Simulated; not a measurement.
Input (HF/6-31G*):

Input for the program:
```yaml
crystal:
  periodic: [false, false, false]
  atoms:
    - {symbol: N, position_ang: [0.00000000, 0.00000000, 1.83202973]}
    - {symbol: C, position_ang: [0.00000000, 0.00000000, 0.69837869]}
    - {symbol: C, position_ang: [-0.00000000, -0.00000000, -0.69837869]}
    - {symbol: N, position_ang: [-0.00000000, -0.00000000, -1.83202973]}
basis:
  gaussian:
    orbitals: 6-31G*
hamiltonian:
  xc: {name: HF}
phonons: {temperatures: {t_min: 298.15, t_max: 298.15, t_step: 100}}
```

Output:

```
WARN dft: RAYON_NUM_THREADS=1 ignored (pool sized by the plan → 1); use --threads N
Functional definition: HF
integrals: 0.01 GiB planned
634 factors; integrals over basis functions are off by at most 2.1e-4 eV
mean field: 0.09 GiB planned
mean field evaluation 1: about -5019.3668 eV, gradient 3.8e1 eV
mean field evaluation 2: about -5019.3683 eV, gradient 3.8e1 eV
mean field evaluation 4: about -5022.9211 eV, gradient 3.4e0 eV
mean field evaluation 8: about -5022.9829 eV, gradient 7.4e-5 eV
mean field -5022.98285248 eV, -184.5912151286 hartree, gradient 7.7e-5 eV, S^2 0.000000; 0 other end points of the search recorded, 0 dependent functions left out
the calculation of the forces begins
reference -5022.98285248 eV, -184.5912151286 hartree; 13, 13 occupied and 47, 47 virtual orbitals, 634 factors
these checks for a lower state are left out or cut short: stability, starts, cluster_reference, orbital_swaps, neighbouring_geometries, increment
integrals: 0.01 GiB planned
634 factors; integrals over basis functions are off by at most 2.1e-4 eV
mean field: 0.09 GiB planned
mean field evaluation 16: about -5022.9828 eV, gradient 1.5e-6 eV
mean field -5022.98284626 eV, -184.5912148999 hartree, gradient 1.5e-6 eV, S^2 0.000000; 0 other end points of the search recorded, 0 dependent functions left out
the calculation of the forces begins
reference -5022.98284626 eV, -184.5912148999 hartree; 13, 13 occupied and 47, 47 virtual orbitals, 634 factors
these checks for a lower state are left out or cut short: stability, starts, cluster_reference, orbital_swaps, neighbouring_geometries, increment
integrals: 0.01 GiB planned
634 factors; integrals over basis functions are off by at most 2.1e-4 eV
mean field: 0.09 GiB planned
mean field -5022.98284626 eV, -184.5912148999 hartree, gradient 1.5e-6 eV, S^2 0.000000; 0 other end points of the search recorded, 0 dependent functions left out
the calculation of the forces begins
reference -5022.98284626 eV, -184.5912148999 hartree; 13, 13 occupied and 47, 47 virtual orbitals, 634 factors
these checks for a lower state are left out or cut short: stability, starts, cluster_reference, orbital_swaps, neighbouring_geometries, increment
integrals: 0.01 GiB planned
634 factors; integrals over basis functions are off by at most 2.1e-4 eV
mean field: 0.09 GiB planned
mean field evaluation 32: about -5022.9828 eV, gradient 1.5e-6 eV
mean field -5022.98284626 eV, -184.5912148999 hartree, gradient 1.5e-6 eV, S^2 0.000000; 0 other end points of the search recorded, 0 dependent functions left out
the calculation of the forces begins
reference -5022.98284626 eV, -184.5912148999 hartree; 13, 13 occupied and 47, 47 virtual orbitals, 634 factors
these checks for a lower state are left out or cut short: stability, starts, cluster_reference, orbital_swaps, neighbouring_geometries, increment
integrals: 0.01 GiB planned
634 factors; integrals over basis functions are off by at most 2.1e-4 eV
mean field: 0.09 GiB planned
mean field -5022.98284626 eV, -184.5912148999 hartree, gradient 1.5e-6 eV, S^2 0.000000; 0 other end points of the search recorded, 0 dependent functions left out
the calculation of the forces begins
reference -5022.98284626 eV, -184.5912148999 hartree; 13, 13 occupied and 47, 47 virtual orbitals, 634 factors
these checks for a lower state are left out or cut short: stability, starts, cluster_reference, orbital_swaps, neighbouring_geometries, increment
integrals: 0.01 GiB planned
634 factors; integrals over basis functions are off by at most 2.1e-4 eV
mean field: 0.09 GiB planned
mean field -5022.98237901 eV, -184.5911977288 hartree, gradient 1.5e-6 eV, S^2 0.000000; 0 other end points of the search recorded, 0 dependent functions left out
the calculation of the forces begins
reference -5022.98237901 eV, -184.5911977288 hartree; 13, 13 occupied and 47, 47 virtual orbitals, 634 factors
these checks for a lower state are left out or cut short: stability, starts, cluster_reference, orbital_swaps, neighbouring_geometries, increment
integrals: 0.01 GiB planned
634 factors; integrals over basis functions are off by at most 2.1e-4 eV
mean field: 0.09 GiB planned
mean field -5022.98237515 eV, -184.5911975872 hartree, gradient 1.5e-6 eV, S^2 0.000000; 0 other end points of the search recorded, 0 dependent functions left out
the calculation of the forces begins
reference -5022.98237515 eV, -184.5911975872 hartree; 13, 13 occupied and 47, 47 virtual orbitals, 634 factors
these checks for a lower state are left out or cut short: stability, starts, cluster_reference, orbital_swaps, neighbouring_geometries, increment
integrals: 0.01 GiB planned
634 factors; integrals over basis functions are off by at most 2.1e-4 eV
mean field: 0.09 GiB planned
mean field evaluation 64: about -5022.9828 eV, gradient 1.7e-6 eV
mean field -5022.98282667 eV, -184.5912141800 hartree, gradient 1.7e-6 eV, S^2 0.000000; 0 other end points of the search recorded, 0 dependent functions left out
the calculation of the forces begins
reference -5022.98282667 eV, -184.5912141800 hartree; 13, 13 occupied and 47, 47 virtual orbitals, 634 factors
these checks for a lower state are left out or cut short: stability, starts, cluster_reference, orbital_swaps, neighbouring_geometries, increment
integrals: 0.01 GiB planned
634 factors; integrals over basis functions are off by at most 2.1e-4 eV
mean field: 0.09 GiB planned
mean field -5022.98282667 eV, -184.5912141800 hartree, gradient 1.7e-6 eV, S^2 0.000000; 0 other end points of the search recorded, 0 dependent functions left out
the calculation of the forces begins
reference -5022.98282667 eV, -184.5912141800 hartree; 13, 13 occupied and 47, 47 virtual orbitals, 634 factors
these checks for a lower state are left out or cut short: stability, starts, cluster_reference, orbital_swaps, neighbouring_geometries, increment
integrals: 0.01 GiB planned
634 factors; integrals over basis functions are off by at most 2.1e-4 eV
mean field: 0.09 GiB planned
mean field -5022.98282667 eV, -184.5912141800 hartree, gradient 1.7e-6 eV, S^2 0.000000; 0 other end points of the search recorded, 0 dependent functions left out
the calculation of the forces begins
reference -5022.98282667 eV, -184.5912141800 hartree; 13, 13 occupied and 47, 47 virtual orbitals, 634 factors
these checks for a lower state are left out or cut short: stability, starts, cluster_reference, orbital_swaps, neighbouring_geometries, increment
integrals: 0.01 GiB planned
634 factors; integrals over basis functions are off by at most 2.1e-4 eV
mean field: 0.09 GiB planned
mean field -5022.98282667 eV, -184.5912141800 hartree, gradient 1.7e-6 eV, S^2 0.000000; 0 other end points of the search recorded, 0 dependent functions left out
the calculation of the forces begins
reference -5022.98282667 eV, -184.5912141800 hartree; 13, 13 occupied and 47, 47 virtual orbitals, 634 factors
these checks for a lower state are left out or cut short: stability, starts, cluster_reference, orbital_swaps, neighbouring_geometries, increment
integrals: 0.01 GiB planned
634 factors; integrals over basis functions are off by at most 2.1e-4 eV
mean field: 0.09 GiB planned
mean field evaluation 96: about -5022.9822 eV, gradient 1.6e-6 eV
mean field -5022.98223692 eV, -184.5911925073 hartree, gradient 1.5e-6 eV, S^2 0.000000; 0 other end points of the search recorded, 0 dependent functions left out
the calculation of the forces begins
reference -5022.98223692 eV, -184.5911925073 hartree; 13, 13 occupied and 47, 47 virtual orbitals, 634 factors
these checks for a lower state are left out or cut short: stability, starts, cluster_reference, orbital_swaps, neighbouring_geometries, increment
integrals: 0.01 GiB planned
634 factors; integrals over basis functions are off by at most 2.1e-4 eV
mean field: 0.09 GiB planned
mean field -5022.98223826 eV, -184.5911925565 hartree, gradient 1.5e-6 eV, S^2 0.000000; 0 other end points of the search recorded, 0 dependent functions left out
the calculation of the forces begins
reference -5022.98223826 eV, -184.5911925565 hartree; 13, 13 occupied and 47, 47 virtual orbitals, 634 factors
Total energy: -5022.98285248 eV, -184.5912151286 hartree
Atom 0 at     0.000000     0.000000     1.832030 Å, force    -0.000000    -0.000000    -0.000200 eV/Å
Atom 1 at     0.000000     0.000000     0.698379 Å, force    -0.000000     0.000000     0.000472 eV/Å
Atom 2 at    -0.000000    -0.000000    -0.698379 Å, force    -0.000000     0.000000    -0.000472 eV/Å
Atom 3 at    -0.000000    -0.000000    -1.832030 Å, force     0.000000    -0.000000     0.000200 eV/Å
Dipole moment:     0.000000    -0.000000    -0.000000 e Å
Vibrations: 278.95 278.95 611.16 611.16 927.17 2542.44 2737.33 cm⁻¹, zero-point energy 0.495141 eV
```

The blocks after the first are displaced geometries, from whose forces the wavenumbers follow.
